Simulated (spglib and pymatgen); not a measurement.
Space group R-3, hexagonal axes (No. 148); a = 12.8232 Å, b = 12.8232 Å, c = 9.4288 Å, α = 90.00°, β = 90.00°, γ = 120.00°

```json
[
 {"atom": "Ba", "site": "18f", "symmetry": "1", "x": "0.1965", "y": "0.2947", "z": "0.1387"},
 {"atom": "In", "site": "3a", "symmetry": "-3.", "x": "0.0000", "y": "0.0000", "z": "0.0000"},
 {"atom": "In", "site": "3b", "symmetry": "-3.", "x": "0.0000", "y": "0.0000", "z": "0.5000"},
 {"atom": "B", "site": "18f", "symmetry": "1", "x": "0.1858", "y": "0.0557", "z": "0.2649"},
 {"atom": "O", "site": "18f", "symmetry": "1", "x": "0.1475", "y": "0.1166", "z": "0.3545"},
 {"atom": "O", "site": "18f", "symmetry": "1", "x": "0.2577", "y": "0.0125", "z": "0.3135"},
 {"atom": "O", "site": "18f", "symmetry": "1", "x": "0.1619", "y": "0.0501", "z": "0.1201"}
]
```

Primitive lattice vectors (Å):
```
 6.4116   3.7017   3.1429
-6.4116   3.7017   3.1429
 0.0000  -7.4035   3.1429
```

Question: Compute the reciprocal basis b1, b2, b3 (a_i·b_j = 2π δ_ij).

Answer: rows in 1/Å:
```
 0.4900   0.2829   0.6664
-0.4900   0.2829   0.6664
 0.0000  -0.5658   0.6664
```

Zone volume 0.5542 Å⁻³.

Question: Reduce the Γ-centred 5×5×5 Monkhorst–Pack mesh by symmetry and time reversal: how many points are left?

Answer: 23 of 125.

The structure is the DFT-relaxed one (GGA, GGA+U or r2SCAN) of Materials Project entry mp-866313. (spglib and pymatgen; tolerance 0.01 Å.)
